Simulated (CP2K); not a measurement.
Input and output of a self-consistent single point for CdTe (R3m, 2 atoms in the cell) (CP2K).

Method: CP2K with PBE, GPW, DZVP-MOLOPT-SR-GTH basis, GTH-PBE potentials (GTH_POTENTIALS).

The change in words: lattice scaled by 0.98; CUTOFF: 500 Ry → 1200 Ry. Reference geometry:
```
CdTe
1.0
    4.59580     0.00000     0.00000
    2.29790     3.98008     0.00000
    2.29790     1.32669     3.75245
Cd Te
1 1
Direct
  0.00444   0.00444   0.00444
  0.25000   0.25000   0.25000
```

Reference input (self-consistent single point, DFT PBE, GPW, DZVP-MOLOPT-SR-GTH basis, GTH-PBE potentials (GTH_POTENTIALS)): CUTOFF = 500 Ry; REL_CUTOFF = 50 Ry; SMEAR/METHOD = FERMI_DIRAC; ELECTRONIC_TEMPERATURE = 580.23 K; KPOINTS/SCHEME = MONKHORST-PACK 3 3 3; XC_FUNCTIONAL = PBE; Cd/BASIS_SET = DZVP-MOLOPT-SR-GTH; Cd/POTENTIAL = GTH-PBE-q12; Te/BASIS_SET = DZVP-MOLOPT-SR-GTH; Te/POTENTIAL = GTH-PBE-q6; METHOD = GPW; EPS_DEFAULT = 1e-11. This run's input differs from it in these lines:

```diff
@@ -16,3 +16,3 @@
     &MGRID
-      CUTOFF 500
+      CUTOFF 1200
       REL_CUTOFF 50
@@ -63,5 +63,5 @@
     &CELL
-      A 4.59579800 0.00000000 0.00000000
-      B 2.29789900 3.98007800 0.00000000
-      C 2.29789900 1.32669300 3.75245300
+      A 4.50388300 0.00000000 0.00000000
+      B 2.25194100 3.90047700 0.00000000
+      C 2.25194100 1.30015900 3.67740500
       PERIODIC XYZ
```

Output (repeated stretches shortened):

```
 SCF WAVEFUNCTION OPTIMIZATION

  Step     Update method      Time    Convergence         Total energy    Change
     1 NoMix/Diag. 0.20E+00      -     2.00890273       -54.3594535826 -5.44E+01
     2 Broy./Diag. 0.20E+00      -     0.02839322       -54.4088428517 -4.94E-02
     3 Broy./Diag. 0.20E+00      -     0.11414938       -54.2738748597  1.35E-01
     4 Broy./Diag. 0.20E+00      -     0.00665151       -54.1992382542  7.46E-02
     5 Broy./Diag. 0.20E+00      -     0.00635870       -54.2424622657 -4.32E-02
     6 Broy./Diag. 0.20E+00      -     0.00071632       -54.2542000797 -1.17E-02
   [... 6 lines left out ...]
    13 Broy./Diag. 0.20E+00      -     0.00000231       -54.2477959588  7.25E-06
    14 Broy./Diag. 0.20E+00      -     0.00000236       -54.2477909317  5.03E-06
    15 Broy./Diag. 0.20E+00      -     0.00000059       -54.2477886810  2.25E-06
    16 Broy./Diag. 0.20E+00      -     0.00000007       -54.2477884884  1.93E-07
  *** SCF run converged in    16 steps ***

  Overlap energy of the core charge distribution:               0.00000000356225
  Self energy of the core charge distribution:                -91.51913244584948
  Core Hamiltonian energy:                                     27.81148950078455
  Hartree energy:                                              17.94931917383222
  Exchange-correlation energy:                                 -8.48946449651503
  Electronic entropic energy:                                  -0.00000022424474
  Fermi energy:                                                 0.15779741533832

  Total energy:                                               -54.24778848843115
  Total energy (extrapolated to T->0):                        -54.24778837630878

                     Mulliken Population Analysis

   [... lines left out ...]

 STRESS| Analytical stress tensor [bar]
 STRESS|                        x                   y                   z
 STRESS|      x        7.94816538895E+04   8.00810147431E+03   5.66259234180E+03
 STRESS|      y        8.00810147431E+03   7.02348419773E+04   3.26926498215E+03
 STRESS|      z        5.66259234180E+03   3.26926498215E+03   6.79230822179E+04
 STRESS| 1/3 Trace                                             7.25465260283E+04
```

The run converged in 16 iterations. Against the reference run the free energy goes up by 68.2 meV/atom, the pressure goes from 3.75 to 7.25 GPa, the largest force goes from 0.276 to 0.333 eV/Å and the gap on the mesh goes from 0.762 to 0.989 eV.

The starting cell has typed, rounded lattice constants, without a prior relaxation at this level. Its lattice was rescaled by up to half a per cent. One atom was moved a little off its site on purpose. For this run, on top of that: lattice scaled by 0.98. Spin-orbit coupling is off. Values carry the incompleteness of an atom-centred basis.

Cost on one core of a shared machine: roughly 60 s.
